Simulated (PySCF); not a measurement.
Gas-phase reaction: 2 Ge2H6 + 4 CH3 → 4 GeH4 + C4H8 (isobutene)

Method: PySCF energies plus ideal-gas RRHO corrections (1 bar). † marks an energy on the PBE0/def2-TZVP geometry and frequencies; other levels use their own. 6-31G* has spherical d functions here. Open shells (unrestricted): CH3 (multiplicity 2); the rest are closed-shell singlets. B3LYP is the form with VWN-RPA correlation. Ge: all electrons, no relativistic terms. The harmonic model lacks anharmonicity and excited electronic states, which grow with temperature; levels with a mode under 35 cm⁻¹ are left out. Internal rotation in Ge2H6, C4H8 (isobutene) is treated as a harmonic vibration of one conformer, which makes the entropy rough.

ΔH° and ΔS° at 298 K: B3LYP/6-31G* -553 kJ, -224 J/K; B3LYP/def2-TZVP† -534 kJ, -219 J/K; HF/6-31G* -332 kJ, -232 J/K; HF/def2-TZVP† -333 kJ, -219 J/K; M06-2X/def2-TZVP† -572 kJ, -219 J/K.

With the heat capacities included, give log10 K (1 bar) at 500, 600, 1400, 1600, 1800 K from B3LYP/6-31G*, B3LYP/def2-TZVP†, HF/6-31G*, HF/def2-TZVP†, M06-2X/def2-TZVP†.


```json
[
 {"T (K)": "500", "B3LYP/6-31G*": "45.7", "B3LYP/def2-TZVP†": "44.0", "HF/6-31G*": "22.2", "HF/def2-TZVP†": "23.0", "M06-2X/def2-TZVP†": "48.0"},
 {"T (K)": "600", "B3LYP/6-31G*": "35.9", "B3LYP/def2-TZVP†": "34.5", "HF/6-31G*": "16.1", "HF/def2-TZVP†": "17.0", "M06-2X/def2-TZVP†": "37.9"},
 {"T (K)": "1400", "B3LYP/6-31G*": "7.7", "B3LYP/def2-TZVP†": "7.3", "HF/6-31G*": "-1.3", "HF/def2-TZVP†": "-0.2", "M06-2X/def2-TZVP†": "8.8"},
 {"T (K)": "1600", "B3LYP/6-31G*": "5.1", "B3LYP/def2-TZVP†": "4.8", "HF/6-31G*": "-2.9", "HF/def2-TZVP†": "-1.8", "M06-2X/def2-TZVP†": "6.1"},
 {"T (K)": "1800", "B3LYP/6-31G*": "3.1", "B3LYP/def2-TZVP†": "2.8", "HF/6-31G*": "-4.1", "HF/def2-TZVP†": "-3.0", "M06-2X/def2-TZVP†": "4.0"}
]
```
